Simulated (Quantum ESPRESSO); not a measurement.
Field gradients of Rb2NaBiBr6 from the PAW reconstruction of the field gradient on a scalar-relativistic PBE ground state (a modified build of Quantum ESPRESSO, JTH datasets), 30 Ha, k-mesh 4×4×4 through Γ:

```yaml
crystal:
  lattice:
    - [0.00000, 5.83633, 5.66297]
    - [5.83633, 0.00000, 5.66297]
    - [5.83633, 5.83633, 0.00000]
  atoms:
    - { symbol: Rb, position: [0.75000, 0.75000, 0.75000] }
    - { symbol: Rb, position: [0.25000, 0.25000, 0.25000] }
    - { symbol: Na, position: [0.50000, 0.50000, 0.50000] }
    - { symbol: Bi, position: [0.00000, 0.00000, 0.00000] }
    - { symbol: Br, position: [0.75382, 0.24618, 0.24618] }
    - { symbol: Br, position: [0.24618, 0.75382, 0.75382] }
    - { symbol: Br, position: [0.24618, 0.75382, 0.24618] }
    - { symbol: Br, position: [0.75382, 0.24618, 0.75382] }
    - { symbol: Br, position: [0.25073, 0.25073, 0.74927] }
    - { symbol: Br, position: [0.74927, 0.74927, 0.25073] }
```
The cell was made here from a computed Materials Project entry: strained by -2 % along the cube axis and by +1 % across it, atoms relaxed (PBE without dispersion, pw.x of Quantum ESPRESSO, symmetry kept). The parent is Rb2NaBiBr6 in Fm-3m; whether this form has been observed was not checked. Stability against distortions was not tested.

Vzz is the sum of three terms, each taken along its main axis: the smooth valence density, the ions (nucleus and frozen core) with the augmentation charges of all other spheres, and the all-electron minus smooth density in the atom's own sphere. The split hangs on the datasets.  Cores are frozen. Against all-electron runs on small test molecules, this scheme's |Vzz| missed by −5 % on Br. Na, Bi had no test against all-electron runs. Spin–orbit coupling is left out, a limit on Bi.

```csv
site,smooth valence density,ions and other spheres,own sphere,Vzz (a.u.)
Na (atom 3),-0.031,0.030,(withheld),(withheld)
Bi (atom 4),-0.008,0.008,(withheld),(withheld)
"Br1 (atoms 5, 6, 7, 8)",-0.059,0.117,(withheld),(withheld)
"Br2 (atoms 9, 10)",-0.074,0.132,(withheld),(withheld)
```

### Question
Complete the blanks.

### Answer

- Na (atom 3), own sphere: -0.037
- Na (atom 3), Vzz (a.u.): -0.038
- Bi (atom 4), own sphere: -0.182
- Bi (atom 4), Vzz (a.u.): -0.183
- Br1 (atoms 5, 6, 7, 8), own sphere: 2.182
- Br1 (atoms 5, 6, 7, 8), Vzz (a.u.): 2.240
- Br2 (atoms 9, 10), own sphere: 2.175
- Br2 (atoms 9, 10), Vzz (a.u.): 2.233
